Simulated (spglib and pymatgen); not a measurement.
```cif
data_H8FeMg2Sr
_chemical_formula_sum 'Sr1 Mg2 Fe1 H8'
_space_group_name_H-M_alt 'P-3m1'
_space_group_IT_number 164
_space_group_name_Hall '-P 3 2"'
_cell_length_a 4.46933
_cell_length_b 4.46933
_cell_length_c 6.51781
_cell_angle_alpha 90.000
_cell_angle_beta 90.000
_cell_angle_gamma 120.000
loop_
_atom_site_label
_atom_site_type_symbol
_atom_site_symmetry_multiplicity
_atom_site_Wyckoff_symbol
_atom_site_fract_x
_atom_site_fract_y
_atom_site_fract_z
_atom_site_occupancy
Sr1 Sr 1 b 0.00000 0.00000 0.50000 1
Mg1 Mg 2 d 0.33333 0.66667 0.12294 1
Fe1 Fe 1 a 0.00000 0.00000 0.00000 1
H1 H 6 i 0.32178 0.16089 0.14353 1
H2 H 2 d 0.33333 0.66667 0.41434 1
```

Problem. How many optical modes are there at Γ, of which symmetry, and which show in IR and Raman spectra?

Solution. Point group -3m, 12 atoms in the primitive cell, 36 modes. Γ = 4A1g + A2g + 5Eg + A1u + 6A2u + 7Eu. Acoustic: A2u + Eu. IR active: 5A2u + 6Eu. Raman active: 4A1g + 5Eg. Silent: A2g + A1u. (Labels as in phonopy's character tables, standard setting.)

Coordinates from mp-643004 of the Materials Project (computed, not measured). By spglib and pymatgen, symprec 0.01 Å.
